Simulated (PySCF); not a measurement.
Gas-phase reaction: 2 SnH₂Cl₂ + 2 SnCl₃ = 3 Cl₂ + 4 SnHCl

Computed with PySCF (xtb for GFN2) and rigid-rotor harmonic-oscillator thermochemistry at 1 bar. † marks an energy on the PBE0/def2-TZVP geometry and frequencies; other levels use their own. MP2 and CCSD(T) freeze the core. Open shells (unrestricted): SnCl₃ (multiplicity 2); the rest are closed-shell singlets. GFN2 has no spin-polarisation term. B3LYP is the form with VWN-RPA correlation. Sn: scalar-relativistic def2 core potential, no spin-orbit coupling. SnH₂Cl₂, SnCl₃, SnHCl: computed as isolated molecules; such fragments, hydroxides, amides, oligomers or adducts are transient or little studied in the gas. MP2 isn't extrapolated to the basis-set limit. CCSD(T) isn't extrapolated to the basis-set limit.

```csv
level,"ΔH°(298 K), kJ"
B3LYP/def2-TZVP†,886
CCSD(T)/def2-SVP†,1019
GFN2-xTB,[?]
MP2/def2-TZVPP†,1022
PBE/def2-SVP,[?]
ωB97X-V/def2-TZVP†,[?]
```

Question: Complete the blanks.

Answer: 
- GFN2-xTB, ΔH°(298 K), kJ: 416
- PBE/def2-SVP, ΔH°(298 K), kJ: 964
- ωB97X-V/def2-TZVP†, ΔH°(298 K), kJ: 1009
